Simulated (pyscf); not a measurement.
HO–SiH₂–O–SiH₃ + HCl -> H₃Si–O–SiH₂–Cl + H₂O (four-centre exchange; singlet surface; O–Si, Cl–H broken, Cl–Si, H–O formed). Single points on ωB97X-D3(BJ)/def2-SVP structures (PySCF, gas phase). Energies in eV from the separated reactants.

```json
[
 {"level": "ωB97X-D3(BJ)/def2-TZVP", "barrier": "0.69", "reaction energy": "-0.05"},
 {"level": "PBE/def2-TZVP", "barrier": "0.69", "reaction energy": "+0.02"},
 {"level": "PBE0-D3(BJ)/def2-TZVP", "barrier": "0.65", "reaction energy": "-0.02"},
 {"level": "M06-2X/def2-TZVP", "barrier": "0.74", "reaction energy": "+0.05"},
 {"level": "ωB97M-D3(BJ)/def2-TZVP", "barrier": "0.75", "reaction energy": "+0.04"},
 {"level": "HF/def2-TZVP", "barrier": "1.40", "reaction energy": "+0.11"}
]
```

The functionals in the table span 0.10 eV in this barrier, from PBE0-D3(BJ) to ωB97M-D3(BJ)/def2-TZVP. On the reactant side the descent ends in a complex (not fully relaxed), 0.26 eV under the separated species and 0.95 eV under the saddle at ωB97X-D3(BJ)/def2-TZVP. On the product side the descent ends in a complex (not fully relaxed), 0.18 eV under the separated species and 0.91 eV under the saddle at ωB97X-D3(BJ)/def2-TZVP. One saddle was located; it need not be the lowest between these sides.
